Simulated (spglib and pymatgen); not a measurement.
```cif
data_B18S36Sr9
_chemical_formula_sum 'Sr9 B18 S36'
_space_group_name_H-M_alt 'R-3 :H'
_space_group_IT_number 148
_space_group_name_Hall '-R 3'
_cell_length_a 8.67826
_cell_length_b 8.67826
_cell_length_c 21.88489
_cell_angle_alpha 90.000
_cell_angle_beta 90.000
_cell_angle_gamma 120.000
loop_
_atom_site_label
_atom_site_type_symbol
_atom_site_symmetry_multiplicity
_atom_site_Wyckoff_symbol
_atom_site_fract_x
_atom_site_fract_y
_atom_site_fract_z
_atom_site_occupancy
Sr1 Sr 6 c 0.00000 0.00000 0.19325 1
Sr2 Sr 3 a 0.00000 0.00000 0.00000 1
B1 B 18 f 0.21570 0.18318 0.41902 1
S1 S 18 f 0.28131 0.23653 0.09255 1
S2 S 18 f 0.10316 0.47088 0.08209 1
```

Problem. Which tensor components does the point group allow?

Solution. 
- Point group: -3
- Centre of inversion: yes
- Chiral (Sohncke) group: no
- Spontaneous polarisation: forbidden
- Dielectric tensor: 2 independent; non-zero ε11, ε22, ε33
- Piezoelectric tensor: all zero
- Elastic tensor: 7 independent; non-zero C11, C12, C13, C14, C15, C22, C23, C24, C25, C33, C44, C46, C55, C56, C66

(Cartesian frame: a along x, b in the xy plane; Voigt indices.)

The structure is the DFT-relaxed one (GGA, GGA+U or r2SCAN) of Materials Project entry mp-11012. Worked out with spglib and pymatgen to 0.01 Å.
